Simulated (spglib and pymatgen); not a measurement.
```
Pr5Sn3
1.0
    9.37719     0.00000     0.00000
   -4.68860     8.12088     0.00000
    0.00000     0.00000     6.93844
Pr Sn
10 6
Direct
  0.66667   0.33333   0.50000
  0.33333   0.66667   0.50000
  0.33333   0.66667   0.00000
  0.66667   0.33333   0.00000
  0.75516   0.75516   0.25000
  0.24484   0.24484   0.75000
  0.00000   0.75516   0.75000
  0.00000   0.24484   0.25000
  0.24484   0.00000   0.25000
  0.75516   0.00000   0.75000
  0.39229   0.39229   0.25000
  0.60771   0.60771   0.75000
  0.00000   0.39229   0.75000
  0.00000   0.60771   0.25000
  0.60771   0.00000   0.25000
  0.39229   0.00000   0.75000
```

**Question.** Compute the reciprocal basis b1, b2, b3 (a_i·b_j = 2π δ_ij).

**Answer.** rows in 1/Å:
```
0.6700  0.3869  0.0000
0.0000  0.7737  0.0000
0.0000  0.0000  0.9056
```

Zone volume 0.4695 Å⁻³.

**Question.** Reduce the Γ-centred 4×4×4 Monkhorst–Pack mesh by symmetry and time reversal: how many points are left?

**Answer.** 12 of 64.

The structure is the DFT-relaxed one (GGA, GGA+U or r2SCAN) of Materials Project entry mp-1189687. Analysis: spglib and pymatgen, 0.01 Å.
